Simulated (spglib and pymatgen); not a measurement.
Simulated powder pattern, Fe Kα, λ = 1.93735 Å (kinematic, ideal powder, no thermal factors, no anomalous dispersion; the 14 strongest lines at most, above 1 %, up to 2θ = 90°):

| 2θ (°) | I/Imax (%) |
|---|---|
| 15.28 | 78 |
| 27.06 | 20 |
| 30.84 | 65 |
| 33.72 | 65 |
| 34.93 | 52 |
| 37.21 | 100 |
| 38.39 | 16 |
| 38.90 | 92 |
| 46.34 | 63 |
| 47.76 | 16 |
| 59.09 | 30 |
| 60.30 | 34 |
| 64.94 | 25 |
| 74.55 | 16 |

Question: Which structure gives this pattern?
A. K2HgS2, Pbcm (No. 57), a = 10.8274 Å, b = 8.0630 Å, c = 7.0920 Å, α = β = γ = 90.00°
B. Cs2Hg3S4, Ibam (No. 72), a = 6.3454 Å, b = 11.7857 Å, c = 14.5744 Å, α = β = γ = 90.00°
C. K2Hg6S7, P-42₁m (No. 113), a = b = 13.9603 Å, c = 4.1125 Å, α = β = γ = 90.00°
D. Cs2Zn3S4, Ibam (No. 72), a = 5.8280 Å, b = 11.3705 Å, c = 13.9710 Å, α = β = γ = 90.00°

Answer: B, Cs2Hg3S4, Ibam (No. 72), a = 6.3454 Å, b = 11.7857 Å, c = 14.5744 Å, α = β = γ = 90.00°

Other candidates: K2HgS2, DFT-relaxed, Materials Project mp-28859; Cs2Zn3S4, DFT-relaxed, Materials Project mp-505633; K2Hg6S7, DFT-relaxed, Materials Project mp-1211969.

Structure: Materials Project mp-1105419, relaxed with DFT. By spglib and pymatgen, symprec 0.01 Å.
